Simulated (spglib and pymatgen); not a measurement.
Simulated powder pattern, Co Kα, λ = 1.79026 Å (kinematic, ideal powder, no thermal factors, no anomalous dispersion; the 14 strongest lines at most, above 1 %, up to 2θ = 90°):

```csv
2θ (°),I/Imax (%)
46.62,100
68.06,17
86.54,39
```

To which candidate does the pattern belong?
A) WO3, P4/nmm, origin choice 1 (No. 129), a = b = 5.3250 Å, c = 3.9445 Å, α = β = γ = 90.00°
B) TaW3, Fm-3m (No. 225), a = b = c = 6.3978 Å, α = β = γ = 90.00°
C) TaC, Fm-3m (No. 225), a = b = c = 4.4678 Å, α = β = γ = 90.00°
D) TaS2, R3m, hexagonal axes (No. 160), a = b = 3.3376 Å, c = 18.9852 Å, α = β = 90.00°, γ = 120.00°

B, TaW3, Fm-3m (No. 225), a = b = c = 6.3978 Å, α = β = γ = 90.00°

Other candidates: WO3, DFT-relaxed, Materials Project mp-19443; TaC, DFT-relaxed, Materials Project mp-1086; TaS2, DFT-relaxed, Materials Project mp-10014.

Structure: Materials Project mp-979289, relaxed with DFT. (spglib and pymatgen; tolerance 0.01 Å.)
